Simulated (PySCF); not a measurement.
PySCF input for Ge2H5, SMILES [GeH2][GeH3] (connectivity only; charge and spin as stated), charge +1, multiplicity 1, PBE0/def2-TZVPD. Coordinates come from a B3LYP-D3(BJ)/def2-TZVP optimisation. The multiplicity is an assumed one; other spin states were not compared. The isomer is the one that the SMILES or the coordinates give; other isomers of the formula were not compared.

```python
import numpy as np
from pyscf import gto, scf, dft, lo
from pyscf.data import radii
from pyscf.prop.polarizability import rks as pol

mol = gto.M(
    atom='''
    Ge    1.24961189   -0.00382258    0.00000000
    Ge   -1.23521053   -0.00064241   -0.00000000
    H     2.12286566    0.02351746   -1.26619734
    H     2.12286568    0.02351746    1.26619733
    H    -1.48857929    1.50997590    0.00000000
    H    -1.60899774   -0.70706547   -1.29806496
    H    -1.60899773   -0.70706546    1.29806497
    ''',
    basis='def2-TZVPD',
    charge=1,
    spin=0,
    symmetry=True,
    max_memory=1600,
    verbose=4,
)
mf = dft.RKS(mol, xc='pbe0').density_fit(auxbasis='def2-universal-jkfit')
mf.grids.level = 3
mf.conv_tol = 1e-10
mf.max_cycle = 100
mf.kernel()
mf.analyze()

dm = mf.make_rdm1()
dma, dmb = (dm[0], dm[1]) if dm.ndim == 3 else (dm / 2, dm / 2)
S, Zs, sl = mol.intor('int1e_ovlp'), mol.atom_charges(), mol.aoslice_by_atom()[:, 2:]
def atom_sum(d, blocks=sl):
    return np.array([d[p0:p1].sum() for p0, p1 in blocks])
pop = {'Mulliken': (atom_sum(np.diag(dma @ S)), atom_sum(np.diag(dmb @ S)))}
for name, c in (('lowdin', lo.orth_ao(mol, 'lowdin', pre_orth_ao=None)), ('meta_lowdin', lo.orth_ao(mol, 'meta_lowdin'))):
    c = S @ c
    pop[name] = (atom_sum(np.diag(c.T @ dma @ c)), atom_sum(np.diag(c.T @ dmb @ c)))
orbo = mf.mo_coeff[:, mf.mo_occ > 0]
c = S @ lo.vec_lowdin(lo.iao.iao(mol, orbo), S)
ref = lo.iao.reference_mol(mol).aoslice_by_atom()[:, 2:]
pop['IAO'] = (atom_sum(np.diag(c.T @ dma @ c), ref), atom_sum(np.diag(c.T @ dmb @ c), ref))
for name, (a, b) in pop.items():
    print(name, 'charges', (Zs - a - b).round(4), 'spin', (a - b).round(4))
PS, RS = (dma + dmb) @ S, (dma - dmb) @ S
mayer = np.array([[(PS[a:b, c:d] * PS[c:d, a:b].T + RS[a:b, c:d] * RS[c:d, a:b].T).sum() for c, d in sl] for a, b in sl])
c = S @ lo.orth_ao(mol, 'lowdin', pre_orth_ao=None)
wa, wb = c.T @ dma @ c, c.T @ dmb @ c
wiberg = np.array([[2 * (wa[a:b, e:f]**2 + wb[a:b, e:f]**2).sum() for e, f in sl] for a, b in sl])
for i in range(mol.natm):
    for j in range(i):
        if max(mayer[i, j], wiberg[i, j]) > 0.1:
            print(f'bond order {mol.atom_symbol(j)}{j + 1}-{mol.atom_symbol(i)}{i + 1}: Mayer {mayer[i, j]:.3f}, Wiberg (Lowdin) {wiberg[i, j]:.3f}')
# multipoles about the centre of nuclear charge
Zn = np.array([gto.charge(mol.atom_pure_symbol(i)) for i in range(mol.natm)])
O = Zn @ mol.atom_coords() / Zn.sum()
R = mol.atom_coords() - O
with mol.with_common_orig(O):
    r, rr = mol.intor('int1e_r'), mol.intor('int1e_rr').reshape(3, 3, mol.nao, mol.nao)
dip = (Zs @ R - np.einsum('xij,ij->x', r, dma + dmb)) * 2.541746473
q2 = np.einsum('a,ax,ay->xy', Zs, R, R) - np.einsum('xyij,ij->xy', rr, dma + dmb)
quad = (1.5 * q2 - 0.5 * np.trace(q2) * np.eye(3)) * 1.3450342
print('dipole / D', dip.round(4), 'traceless quadrupole (Buckingham) / D A', quad.round(4))
# charges fitted to the electrostatic potential on shells of 1.4 to 2.0 van der Waals radii
rv = radii.VDW[Zn]
leb = dft.LebedevGrid.MakeAngularGrid(50)[:, :3]
pts = np.vstack([p for s in (1.4, 1.6, 1.8, 2.0) for i in range(mol.natm) for p in [mol.atom_coord(i) + s * rv[i] * leb]
                 for p in [p[(np.linalg.norm(p[:, None] - mol.atom_coords(), axis=2) >= s * rv - 1e-6).all(1)]]])
A = 1 / np.linalg.norm(pts[:, None] - mol.atom_coords(), axis=2)
V = A @ Zs - np.hstack([np.einsum('gij,ij->g', mol.intor('int1e_grids', grids=p), dma + dmb) for p in np.array_split(pts, 40)])
n = mol.natm
esp = np.linalg.solve(np.block([[A.T @ A, np.ones((n, 1))], [np.ones((1, n)), np.zeros((1, 1))]]), np.r_[A.T @ V, mol.charge])[:n]
print('ESP charges', esp.round(4))
p = pol.Polarizability(mf)
p.max_cycle_cphf = 60
try:
    alpha = p.polarizability()
except RuntimeError as err:
    print('polarisability failed:', err)
```

Output:

```
[...]
MO #60 (A' #41), energy= 0.09505233830882 occ= 0
MO #61 (A" #20), energy= 0.0993450120552657 occ= 0
MO #62 (A" #21), energy= 0.121769645975673 occ= 0
MO #63 (A' #42), energy= 0.123067179262853 occ= 0
MO #64 (A' #43), energy= 0.132397529995643 occ= 0
MO #65 (A" #22), energy= 0.151078578299248 occ= 0
MO #66 (A' #44), energy= 0.161423747641842 occ= 0
MO #67 (A' #45), energy= 0.164812770966217 occ= 0
MO #68 (A' #46), energy= 0.180626399767402 occ= 0
MO #69 (A" #23), energy= 0.210445554036458 occ= 0
MO #70 (A' #47), energy= 0.218050502467807 occ= 0
MO #71 (A' #48), energy= 0.241491181983787 occ= 0
MO #72 (A" #24), energy= 0.250182376028841 occ= 0
MO #73 (A' #49), energy= 0.252444570534347 occ= 0
MO #74 (A" #25), energy= 0.257539080230012 occ= 0
MO #75 (A' #50), energy= 0.289142721057601 occ= 0
MO #76 (A" #26), energy= 0.293746788020582 occ= 0
MO #77 (A' #51), energy= 0.298971727170547 occ= 0
MO #78 (A' #52), energy= 0.310871090026234 occ= 0
MO #79 (A" #27), energy= 0.317188265538408 occ= 0
MO #80 (A' #53), energy= 0.32331624755671 occ= 0
MO #81 (A" #28), energy= 0.330299480923968 occ= 0
MO #82 (A' #54), energy= 0.391904625761793 occ= 0
MO #83 (A" #29), energy= 0.402046860754802 occ= 0
MO #84 (A' #55), energy= 0.409042963782995 occ= 0
MO #85 (A' #56), energy= 0.421492850605705 occ= 0
MO #86 (A' #57), energy= 0.442003670896101 occ= 0
MO #87 (A" #30), energy= 0.483747194785768 occ= 0
MO #88 (A' #58), energy= 0.505165660407965 occ= 0
MO #89 (A" #31), energy= 0.52469830092594 occ= 0
MO #90 (A' #59), energy= 0.541720245156594 occ= 0
MO #91 (A' #60), energy= 0.601042507217368 occ= 0
MO #92 (A' #61), energy= 0.718549740769497 occ= 0
MO #93 (A" #32), energy= 0.72267427158948 occ= 0
MO #94 (A' #62), energy= 0.729002239597144 occ= 0
MO #95 (A" #33), energy= 0.80119924044021 occ= 0
MO #96 (A" #34), energy= 0.812487499069077 occ= 0
MO #97 (A' #63), energy= 0.823593833068033 occ= 0
MO #98 (A" #35), energy= 0.841366776148483 occ= 0
MO #99 (A' #64), energy= 0.85764880708483 occ= 0
MO #100 (A' #65), energy= 0.872524515266031 occ= 0
MO #101 (A' #66), energy= 0.901398351481416 occ= 0
MO #102 (A" #36), energy= 0.901994923410979 occ= 0
MO #103 (A" #37), energy= 0.934776567752464 occ= 0
MO #104 (A' #67), energy= 0.951081180180901 occ= 0
MO #105 (A" #38), energy= 0.979016640461606 occ= 0
MO #106 (A" #39), energy= 0.986387833277684 occ= 0
MO #107 (A' #68), energy= 1.01796078607731 occ= 0
MO #108 (A" #40), energy= 1.04637022046628 occ= 0
MO #109 (A' #69), energy= 1.05988614302525 occ= 0
MO #110 (A' #70), energy= 1.07373300674438 occ= 0
MO #111 (A' #71), energy= 1.11806501195205 occ= 0
MO #112 (A' #72), energy= 1.17949009458631 occ= 0
MO #113 (A" #41), energy= 1.22598927482643 occ= 0
MO #114 (A' #73), energy= 1.26748513136212 occ= 0
MO #115 (A' #74), energy= 1.34825495671465 occ= 0
MO #116 (A' #75), energy= 1.59538610338705 occ= 0
MO #117 (A' #76), energy= 1.61329661999964 occ= 0
MO #118 (A" #42), energy= 1.62667763252813 occ= 0
MO #119 (A' #77), energy= 1.638740187952 occ= 0
MO #120 (A" #43), energy= 1.69478342973691 occ= 0
MO #121 (A' #78), energy= 1.73460547728704 occ= 0
MO #122 (A' #79), energy= 1.7832968863238 occ= 0
MO #123 (A" #44), energy= 1.80478249843693 occ= 0
MO #124 (A" #45), energy= 1.82768563927414 occ= 0
MO #125 (A" #46), energy= 1.94363766408496 occ= 0
MO #126 (A" #47), energy= 2.23855017043206 occ= 0
MO #127 (A' #80), energy= 2.28189845377675 occ= 0
MO #128 (A" #48), energy= 2.29600325610131 occ= 0
MO #129 (A' #81), energy= 2.31193239149442 occ= 0
MO #130 (A' #82), energy= 2.34717567272464 occ= 0
MO #131 (A' #83), energy= 2.3731421427978 occ= 0
MO #132 (A' #84), energy= 2.49151363517317 occ= 0
MO #133 (A" #49), energy= 2.49575402223209 occ= 0
MO #134 (A' #85), energy= 2.51690314835693 occ= 0
MO #135 (A" #50), energy= 2.52231088843859 occ= 0
MO #136 (A' #86), energy= 2.58286518588885 occ= 0
MO #137 (A" #51), energy= 2.59979204995354 occ= 0
MO #138 (A' #87), energy= 2.6399915917878 occ= 0
MO #139 (A" #52), energy= 2.65644273011046 occ= 0
MO #140 (A' #88), energy= 2.66589235862892 occ= 0
MO #141 (A' #89), energy= 2.70195217108414 occ= 0
MO #142 (A' #90), energy= 2.7595916136573 occ= 0
MO #143 (A" #53), energy= 2.78858487339001 occ= 0
MO #144 (A" #54), energy= 2.84414669829541 occ= 0
MO #145 (A' #91), energy= 2.84507198796228 occ= 0
MO #146 (A' #92), energy= 3.56808149177486 occ= 0
MO #147 (A' #93), energy= 3.77624119791856 occ= 0
MO #148 (A" #55), energy= 4.12558553723887 occ= 0
MO #149 (A' #94), energy= 4.21797474833355 occ= 0
MO #150 (A" #56), energy= 4.22998270873552 occ= 0
MO #151 (A' #95), energy= 4.38516310994853 occ= 0
MO #152 (A' #96), energy= 5.37893805287707 occ= 0
MO #153 (A' #97), energy= 5.53716537541164 occ= 0
 ** Mulliken pop on meta-lowdin orthogonal AOs  **
 ** Mulliken pop  **
pop of  0 Ge 1s           1.99998
pop of  0 Ge 2s           1.99969
pop of  0 Ge 3s           1.99897
pop of  0 Ge 4s           1.36415
pop of  0 Ge 5s           0.00551
pop of  0 Ge 6s           0.00120
pop of  0 Ge 7s           0.00021
pop of  0 Ge 2px          1.99995
pop of  0 Ge 2py          1.99995
pop of  0 Ge 2pz          1.99995
pop of  0 Ge 3px          1.99985
pop of  0 Ge 3py          1.99976
pop of  0 Ge 3pz          1.99986
pop of  0 Ge 4px          1.01052
pop of  0 Ge 4py          0.03910
pop of  0 Ge 4pz          0.91546
pop of  0 Ge 5px          0.01052
pop of  0 Ge 5py          0.00090
pop of  0 Ge 5pz          0.01349
pop of  0 Ge 6px          0.00051
pop of  0 Ge 6py          0.00014
pop of  0 Ge 6pz          0.00047
pop of  0 Ge 3dxy         1.99969
pop of  0 Ge 3dyz         1.99971
pop of  0 Ge 3dz^2        1.99941
pop of  0 Ge 3dxz         1.99916
pop of  0 Ge 3dx2-y2      1.99945
pop of  0 Ge 4dxy         0.00049
pop of  0 Ge 4dyz         0.00019
pop of  0 Ge 4dz^2        0.00310
pop of  0 Ge 4dxz         0.00386
pop of  0 Ge 4dx2-y2      0.00121
pop of  0 Ge 5dxy         0.00008
pop of  0 Ge 5dyz         0.00011
pop of  0 Ge 5dz^2        0.00219
pop of  0 Ge 5dxz         0.00042
pop of  0 Ge 5dx2-y2      0.00150
pop of  0 Ge 6dxy         0.00008
pop of  0 Ge 6dyz         0.00004
pop of  0 Ge 6dz^2        0.00021
pop of  0 Ge 6dxz         0.00151
pop of  0 Ge 6dx2-y2      0.00005
pop of  0 Ge 7dxy         0.00053
pop of  0 Ge 7dyz         0.00002
pop of  0 Ge 7dz^2        0.00013
pop of  0 Ge 7dxz         0.00122
pop of  0 Ge 7dx2-y2      0.00008
pop of  0 Ge 4f-3         0.00012
pop of  0 Ge 4f-2         0.00002
pop of  0 Ge 4f-1         0.00001
pop of  0 Ge 4f+0         0.00002
pop of  0 Ge 4f+1         0.00129
pop of  0 Ge 4f+2         0.00037
pop of  0 Ge 4f+3         0.00044
pop of  1 Ge 1s           1.99998
pop of  1 Ge 2s           1.99969
pop of  1 Ge 3s           1.99900
pop of  1 Ge 4s           1.18694
pop of  1 Ge 5s           0.00362
pop of  1 Ge 6s           0.00136
pop of  1 Ge 7s           0.00026
pop of  1 Ge 2px          1.99995
pop of  1 Ge 2py          1.99995
pop of  1 Ge 2pz          1.99995
pop of  1 Ge 3px          1.99980
pop of  1 Ge 3py          1.99984
pop of  1 Ge 3pz          1.99984
pop of  1 Ge 4px          0.67785
pop of  1 Ge 4py          0.90644
pop of  1 Ge 4pz          0.91586
pop of  1 Ge 5px          0.00688
pop of  1 Ge 5py          0.00932
pop of  1 Ge 5pz          0.01027
pop of  1 Ge 6px          0.00029
pop of  1 Ge 6py          0.00034
pop of  1 Ge 6pz          0.00041
pop of  1 Ge 3dxy         1.99941
pop of  1 Ge 3dyz         1.99917
pop of  1 Ge 3dz^2        1.99913
pop of  1 Ge 3dxz         1.99940
pop of  1 Ge 3dx2-y2      1.99920
pop of  1 Ge 4dxy         0.00023
pop of  1 Ge 4dyz         0.00324
pop of  1 Ge 4dz^2        0.00400
pop of  1 Ge 4dxz         0.00030
pop of  1 Ge 4dx2-y2      0.00442
pop of  1 Ge 5dxy         0.00039
pop of  1 Ge 5dyz         0.00114
pop of  1 Ge 5dz^2        0.00187
pop of  1 Ge 5dxz         0.00056
pop of  1 Ge 5dx2-y2      0.00243
pop of  1 Ge 6dxy         0.00048
pop of  1 Ge 6dyz         0.00037
pop of  1 Ge 6dz^2        0.00041
pop of  1 Ge 6dxz         0.00099
pop of  1 Ge 6dx2-y2      0.00043
pop of  1 Ge 7dxy         0.00007
pop of  1 Ge 7dyz         0.00009
pop of  1 Ge 7dz^2        0.00012
pop of  1 Ge 7dxz         0.00097
pop of  1 Ge 7dx2-y2      0.00020
pop of  1 Ge 4f-3         0.00014
pop of  1 Ge 4f-2         0.00003
pop of  1 Ge 4f-1         0.00119
pop of  1 Ge 4f+0         0.00001
pop of  1 Ge 4f+1         0.00049
pop of  1 Ge 4f+2         0.00001
pop of  1 Ge 4f+3         0.00047
pop of  2 H 1s            0.95580
pop of  2 H 2s            0.00725
pop of  2 H 3s            0.00033
pop of  2 H 2px           0.00167
pop of  2 H 2py           0.00003
pop of  2 H 2pz           0.00281
pop of  2 H 3px           0.00127
pop of  2 H 3py           0.00005
pop of  2 H 3pz           0.00073
pop of  3 H 1s            0.95580
pop of  3 H 2s            0.00725
pop of  3 H 3s            0.00033
pop of  3 H 2px           0.00167
pop of  3 H 2py           0.00003
pop of  3 H 2pz           0.00281
pop of  3 H 3px           0.00127
pop of  3 H 3py           0.00005
pop of  3 H 3pz           0.00073
pop of  4 H 1s            0.96697
pop of  4 H 2s            0.00520
pop of  4 H 3s            0.00040
pop of  4 H 2px           0.00071
pop of  4 H 2py           0.00323
pop of  4 H 2pz           0.00055
pop of  4 H 3px           0.00102
pop of  4 H 3py           0.00017
pop of  4 H 3pz           0.00149
pop of  5 H 1s            0.96867
pop of  5 H 2s            0.00560
pop of  5 H 3s            0.00037
pop of  5 H 2px           0.00087
pop of  5 H 2py           0.00114
pop of  5 H 2pz           0.00255
pop of  5 H 3px           0.00116
pop of  5 H 3py           0.00122
pop of  5 H 3pz           0.00055
pop of  6 H 1s            0.96867
pop of  6 H 2s            0.00560
pop of  6 H 3s            0.00037
pop of  6 H 2px           0.00087
pop of  6 H 2py           0.00114
pop of  6 H 2pz           0.00255
pop of  6 H 3px           0.00116
pop of  6 H 3py           0.00122
pop of  6 H 3pz           0.00055
 [note: PySCF takes these on meta-Lowdin orbitals]
 ** Mulliken atomic charges  **
charge of    0Ge =      0.62311
charge of    1Ge =      0.26079
charge of    2H =      0.03006
charge of    3H =      0.03006
charge of    4H =      0.02024
charge of    5H =      0.01787
charge of    6H =      0.01787

WARN: System has nonzero charge 1; the dipole moment is origin-dependent.
Location of origin: [0. 0. 0.]

Dipole moment(X, Y, Z, Debye):  1.86994, -0.02345,  0.00000
Mulliken charges [ 0.479  -0.2765  0.1419  0.1419  0.1646  0.1745  0.1745] spin [0. 0. 0. 0. 0. 0. 0.]
lowdin charges [ 0.9542  0.6188 -0.1214 -0.1214 -0.1079 -0.1111 -0.1111] spin [0. 0. 0. 0. 0. 0. 0.]
meta_lowdin charges [0.6231 0.2608 0.0301 0.0301 0.0202 0.0179 0.0179] spin [0. 0. 0. 0. 0. 0. 0.]
IAO charges [ 0.6784  0.3376  0.0027  0.0027 -0.0058 -0.0078 -0.0078] spin [0. 0. 0. 0. 0. 0. 0.]
bond order Ge1-Ge2: Mayer 0.868, Wiberg (Lowdin) 1.070
bond order Ge1-H3: Mayer 0.810, Wiberg (Lowdin) 1.031
bond order Ge2-H3: Mayer 0.043, Wiberg (Lowdin) 0.130
bond order Ge1-H4: Mayer 0.810, Wiberg (Lowdin) 1.031
bond order Ge2-H4: Mayer 0.043, Wiberg (Lowdin) 0.130
bond order H3-H4: Mayer 0.025, Wiberg (Lowdin) 0.143
bond order Ge1-H5: Mayer 0.016, Wiberg (Lowdin) 0.170
bond order Ge2-H5: Mayer 0.835, Wiberg (Lowdin) 0.944
bond order Ge1-H6: Mayer -0.007, Wiberg (Lowdin) 0.152
bond order Ge2-H6: Mayer 0.894, Wiberg (Lowdin) 0.956
bond order H5-H6: Mayer 0.013, Wiberg (Lowdin) 0.120
bond order Ge1-H7: Mayer -0.007, Wiberg (Lowdin) 0.152
bond order Ge2-H7: Mayer 0.894, Wiberg (Lowdin) 0.956
bond order H5-H7: Mayer 0.013, Wiberg (Lowdin) 0.120
bond order H6-H7: Mayer 0.021, Wiberg (Lowdin) 0.122
dipole / D [ 1.8699 -0.0234  0.    ] traceless quadrupole (Buckingham) / D A [[ 9.5336 -0.1623  0.    ]
 [-0.1623 -3.4324  0.    ]
 [ 0.      0.     -6.1012]]
ESP charges [0.5917 0.2334 0.0308 0.0308 0.042  0.0357 0.0357]
Isotropic polarizability 57.6755632391
Polarizability anisotropy 27.8107932471
```

The calculation finished and met its thresholds.
